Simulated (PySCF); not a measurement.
Gas-phase reaction: SnH₂F₂ + 2 HF ⇌ SnH₄ + 2 F₂

Computed with PySCF (xtb for GFN2) and rigid-rotor harmonic-oscillator thermochemistry at 1 bar. † marks an energy on the PBE0/def2-TZVP geometry and frequencies; other levels use their own. MP2 and CCSD(T) freeze the core. All species are closed-shell singlets. Sn: scalar-relativistic def2 core potential, no spin-orbit coupling. SnH₂F₂: computed as isolated molecules; such fragments, hydroxides, amides, oligomers or adducts are transient or little studied in the gas. MP2 isn't extrapolated to the basis-set limit. CCSD(T) isn't extrapolated to the basis-set limit.

```tsv
level	ΔH°(298 K), kJ
BLYP/def2-TZVP†	(withheld)
CCSD(T)/def2-SVP†	(withheld)
CCSD(T)/def2-TZVPP†	1157
GFN2-xTB	811
MP2/def2-SVP†	1172
MP2/def2-TZVPP†	(withheld)
PBE/def2-SVP	1014
PBE/def2-TZVP†	1092
ωB97M-V/def2-TZVP†	(withheld)
ωB97X-V/def2-TZVP†	1140
```

Problem. What belongs in the gaps?

Solution. 
- BLYP/def2-TZVP†, ΔH°(298 K), kJ: 1091
- CCSD(T)/def2-SVP†, ΔH°(298 K), kJ: 1098
- MP2/def2-TZVPP†, ΔH°(298 K), kJ: 1228
- ωB97M-V/def2-TZVP†, ΔH°(298 K), kJ: 1146
